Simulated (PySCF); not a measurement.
Gas-phase reaction: SiCl₃ + 4 SiH₂ = 3 SiHCl + Si₂H₅

Method: PySCF energies (xtb for GFN2) plus ideal-gas RRHO corrections (1 bar). † marks an energy on the PBE0/def2-TZVP geometry and frequencies; other levels use their own. CCSD(T) freezes the core. Open shells (unrestricted): SiCl₃ (multiplicity 2), Si₂H₅ (multiplicity 2); the rest are closed-shell singlets. GFN2 has no spin-polarisation term. B3LYP is the form with VWN-RPA correlation. SiHCl, Si₂H₅: computed as isolated molecules; such fragments, hydroxides, amides, oligomers or adducts are transient or little studied in the gas. CCSD(T) isn't extrapolated to the basis-set limit; its ΔH°(298 K) is -328.1 kJ in def2-SVP and -339.4 kJ in def2-TZVPP. The harmonic model lacks anharmonicity and excited electronic states, which grow with temperature; levels with a mode under 35 cm⁻¹ are left out. Internal rotation in Si₂H₅ is treated as a harmonic vibration of one conformer, which makes the entropy rough.

ΔH° and ΔS° at 298 K: B3LYP/def2-TZVP† -347 kJ, -104 J/K; CCSD(T)/def2-SVP† -328 kJ, -104 J/K; GFN2-xTB -346 kJ, -101 J/K; PBE/def2-TZVP† -374 kJ, -104 J/K; LDA/def2-TZVP† -404 kJ, -104 J/K.

### Question
With the heat capacities included, give log10 K (1 bar) at 500, 800, 1600, 1800, 2000 K from B3LYP/def2-TZVP†, CCSD(T)/def2-SVP†, GFN2-xTB, PBE/def2-TZVP†, LDA/def2-TZVP†.

### Answer
```tsv
T (K)	B3LYP/def2-TZVP†	CCSD(T)/def2-SVP†	GFN2-xTB	PBE/def2-TZVP†	LDA/def2-TZVP†
500	30.8	28.8	30.9	33.6	36.8
800	17.2	16.0	17.4	19.0	21.0
1600	6.1	5.4	6.3	7.0	7.9
1800	4.9	4.3	5.1	5.6	6.5
2000	3.9	3.4	4.2	4.6	5.4
```
